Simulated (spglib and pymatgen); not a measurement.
## EuF3 in Pnma

Space group Pnma (No. 62); a = 6.718 Å, b = 6.978 Å, c = 4.320 Å, α = β = γ = 90.00°

```tsv
atom	site	symmetry	x	y	z
Eu	4c	.m.	0.3614	0.2500	0.0521
F	8d	1	0.1647	0.0667	0.4112
F	4c	.m.	0.0154	0.2500	0.9362
```

All F atoms are moved by 0.15 Å along [111], the rest is kept.

What space group results, and how do the sites split?

Triclinic, point group 1 (order 1, from 8), Pearson symbol aP16. (No energy is implied.) Sites in one of the equivalent settings:

Space group P1 (No. 1); a = 4.320 Å, b = 6.718 Å, c = 6.978 Å, α = β = γ = 90.00°

```tsv
atom	site	symmetry	x	y	z
Eu	1a	1	0.9479	0.6386	0.7500
Eu	1a	1	0.0521	0.3614	0.2500
Eu	1a	1	0.4479	0.8614	0.2500
Eu	1a	1	0.5521	0.1386	0.7500
F	1a	1	0.4254	0.1788	0.4475
F	1a	1	0.6029	0.8495	0.5808
F	1a	1	0.9254	0.3495	0.5808
F	1a	1	0.1029	0.6788	0.4475
F	1a	1	0.1029	0.6788	0.0808
F	1a	1	0.9254	0.3495	0.9475
F	1a	1	0.6029	0.8495	0.9475
F	1a	1	0.4254	0.1788	0.0808
F	1a	1	0.5779	0.5296	0.2641
F	1a	1	0.4503	0.4987	0.7641
F	1a	1	0.0779	0.9987	0.7641
F	1a	1	0.9503	0.0296	0.2641
```

The structure is the DFT-relaxed one (GGA, GGA+U or r2SCAN) of Materials Project entry mp-19908. Worked out with spglib and pymatgen to 0.01 Å.
